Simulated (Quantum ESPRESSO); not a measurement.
# How volume moves the moments of LiMnSe2

Wanted: the trend of the moments of LiMnSe2 with volume.

Main program and level: Quantum ESPRESSO 7.5; PBEsol with U = 4 eV on Mn d (ortho-atomic projectors); plane waves with GBRV 1.5 PBEsol potentials, no spin-orbit coupling.

Report form: the programs' logs are mostly left out.

## Step 1: The starting structure

The structure is trigonal, space group P3m1 (No. 156). Conventional cell: a = 3.993 Å, b = 3.993 Å, c = 6.571 Å, α = 90.00°, β = 90.00°, γ = 120.00°. Nearest to Li lie 6 Se at 2.56 to 3.16 Å. Mn has 4 Se at 2.31 to 2.51 Å nearest. Nearest to Se lie 1 Mn at 2.31 Å and 3 Li at 2.56 Å. Nearest to Se lie 3 Mn at 2.51 Å and 3 Li at 3.16 Å. Farther neighbours and most contacts between anions are not listed.

The cell comes from Materials Project 2023-11-01, a database of computed structures, and need not be the stable phase.

## Step 2: Volume 0.94, ferro +

All lengths scale alike; the factor is that of the volume. Atoms keep their fractional places. Seeded atoms are those given a starting moment.

Input file pw.in:

```
&CONTROL
  calculation = 'scf'
  prefix = 'pwscf'
  outdir = './tmp'
  pseudo_dir = './pseudo'
  disk_io = 'nowf'
  tprnfor = .true.
  tstress = .true.
/
&SYSTEM
  ibrav = 0
  nat = 4
  ntyp = 3
  ecutwfc = 40
  ecutrho = 280
  nbnd = 25
  occupations = 'smearing'
  smearing = 'fd'
  degauss = 0.00734986
  nspin = 2
  starting_magnetization(1) = 0
  starting_magnetization(2) = 0.3
  starting_magnetization(3) = 0
/
&ELECTRONS
  conv_thr = 8d-09
  electron_maxstep = 150
  mixing_beta = 0.3
/
ATOMIC_SPECIES
Li      6.9400 li_pbesol_v1.4.uspp.F.UPF
Mn     54.9380 mn_pbesol_v1.5.uspp.F.UPF
Se     78.9710 se_pbesol_v1.uspp.F.UPF
CELL_PARAMETERS bohr
   7.3924211430    0.0000000000    0.0000000000
  -3.6962105715    6.4020245052    0.0000000000
   0.0000000000    0.0000000000   12.1642566775
ATOMIC_POSITIONS crystal
Li      0.0000000000    0.0000000000    0.8227000000
Mn      0.3333333300    0.6666666700    0.3416460000
Se      0.3333333300    0.6666666700    0.9905950000
Se      0.6666666700    0.3333333300    0.4932590000
K_POINTS automatic
6 6 6 0 0 0
HUBBARD {ortho-atomic}
U Mn-3d 4.0000
```

Command:

```
> OMP_NUM_THREADS=1 mpirun -n 2 pw.x -nk 2 -in pw.in > pw.out
```

The job ended after 26 s (2 MPI ranks of AMD EPYC 9R45, shared host; peak memory 0.31 GiB; 51 s of CPU time).

Spin moment in the atom's sphere by atom:

```tsv
atom	spin moment in the atom's sphere (μB)
Li1	0.00
Mn2	3.98
Se3	-0.20
Se4	-0.11
```

Read from the output:

```
smearing term TS       : 0.06562 eV
pressure               : 4.704 GPa
magnetization          : 4.03 μB
absolute magnetization : 5.098 μB
final state            : ferromagnetic
```

## Step 3: Volume 0.94, no spin polarisation

Edit pw.in of step 2 so:

```diff
@@ -15,3 +15,3 @@
   ecutrho = 280
-  nbnd = 25
+  nbnd = 23
   occupations = 'smearing'
@@ -19,6 +19,2 @@
   degauss = 0.00734986
-  nspin = 2
-  starting_magnetization(1) = 0
-  starting_magnetization(2) = 0.3
-  starting_magnetization(3) = 0
 /
```

It took 22 s on 2 MPI ranks; peak memory 0.36 GiB.

Read from the output:

| Property | Result |
| --- | --- |
| smearing term TS | 0.04616 eV |
| pressure | -3.655 GPa |
| final state | non-magnetic (no spin polarisation) |

## Step 4: Volume 1.1, ferro +

Edit pw.in of step 3 so:

```diff
@@ -15,3 +15,3 @@
   ecutrho = 280
-  nbnd = 23
+  nbnd = 25
   occupations = 'smearing'
@@ -19,2 +19,6 @@
   degauss = 0.00734986
+  nspin = 2
+  starting_magnetization(1) = 0
+  starting_magnetization(2) = 0.3
+  starting_magnetization(3) = 0
 /
@@ -30,5 +34,5 @@
 CELL_PARAMETERS bohr
-   7.3924211430    0.0000000000    0.0000000000
-  -3.6962105715    6.4020245052    0.0000000000
-   0.0000000000    0.0000000000   12.1642566775
+   7.7900750971    0.0000000000    0.0000000000
+  -3.8950375486    6.7464029314    0.0000000000
+   0.0000000000    0.0000000000   12.8185977484
 ATOMIC_POSITIONS crystal
```

It took 31 s on 2 MPI ranks; peak memory 0.48 GiB; 61 s of CPU time.

This step gave:

| Item | Value |
| --- | --- |
| smearing term TS | 0.07741 eV |
| pressure | -2.166 GPa |
| magnetization | 4.031 μB |
| absolute magnetization | 5.417 μB |
| final state | ferromagnetic |
| largest moment | 4.206 μB |

## Step 5: An input with a fault

As a test, an input with a fault in it is run.

Edit pw.in of step 4 so:

```diff
@@ -18,3 +18,3 @@
   smearing = 'fd'
-  degauss = 0.00734986
+  degauss = 0.07349864
   nspin = 2
@@ -26,3 +26,3 @@
   conv_thr = 8d-09
-  electron_maxstep = 150
+  electron_maxstep = 75
   mixing_beta = 0.3
@@ -33,6 +33,6 @@
 Se     78.9710 se_pbesol_v1.uspp.F.UPF
-CELL_PARAMETERS bohr
-   7.7900750971    0.0000000000    0.0000000000
-  -3.8950375486    6.7464029314    0.0000000000
-   0.0000000000    0.0000000000   12.8185977484
+CELL_PARAMETERS angstrom
+   3.9934220866    0.0000000000    0.0000000000
+  -1.9967110433    3.4584049750    0.0000000000
+   0.0000000000    0.0000000000    6.5711910000
 ATOMIC_POSITIONS crystal
```

Elapsed: 30 s, on 2 MPI ranks; peak memory 0.43 GiB; 60 s of CPU time.

Convergence was reached, yet the input spoils the result.

The fault in the input: a smearing of electronvolts.

Side by side:

```tsv
quantity	this run	same start on sound input	difference
largest moment (μB)	3.7454	4.0714	-0.326
magnetization (μB)	4.147	4.032	0.115
absolute magnetization (μB)	4.397	5.23	-0.833
```

One result that differs is the absolute magnetization, 4.40 μB against 5.23 μB.

## Step 6: All points

The runs not shown differ from these in the moved quantity alone.

States, by row:

```tsv
volume	ferro +	no spin polarisation
0.94	ferromagnetic	non-magnetic
0.97	ferromagnetic	non-magnetic
1	ferromagnetic	non-magnetic
1.03	ferromagnetic	non-magnetic
1.06	ferromagnetic	non-magnetic
1.1	ferromagnetic	non-magnetic
```

Largest site moment, ferro + against volume:

```tsv
volume (factor)	largest site moment, ferro + (μB)
0.9400	3.98
0.9700	4.02
1.0000	4.07
1.0300	4.11
1.0600	4.16
1.1000	4.21
```

Energy less that of the parallel start, no spin polarisation against volume:

```tsv
volume (factor)	energy less that of the parallel start, no spin polarisation (meV a seeded atom)
0.9400	3256
0.9700	3393
1.0000	3524
1.0300	3648
1.0600	3765
1.1000	3913
```

The energy over the lowest by volume; values in meV an atom:

```tsv
volume (factor)	ferro +	no spin polarisation
0.9400	29.6	844
0.9700	13.2	862
1.0000	3.66	885
1.0300	0	912
1.0600	1.43	943
1.1000	10.0	988
```

## Step 7: What came out

* moment, parallel start: 3.98 to 4.21 μB
* states met from these starts: ferromagnetic

What this shows: The moment of the parallel start goes from 3.98 μB at 0.94 to 4.21 μB at 1.1. The net moment of the cell goes from 4.03 to 4.03 μB. The radius of the spheres follows the nearest distance, so part of the change of the site moments is the spheres'. Only a parallel start was run beside the spinless one, so opposed or spiral orders, which may lie lower, are not probed. Energies are free energies at an electronic temperature of 1160 K, which lowers moments and differences where the moments are itinerant.

[Logs and program files are shortened in this print: banners, set-up blocks, solver, clock and traceback lines can be left out without a mark of their own.]

[Logs are printed without paths, hosts, clocks, repeated set-up lines and the standing remarks that a program may print on its own settings, such as how far it seeks lower states.]

[Hosts, paths, dates, database ids (printed as entryN), source tags and the programs' standing remarks are cut or masked in the printed files.]

[Where a cell is said to come from a database of computed structures, the database is the Materials Project.]
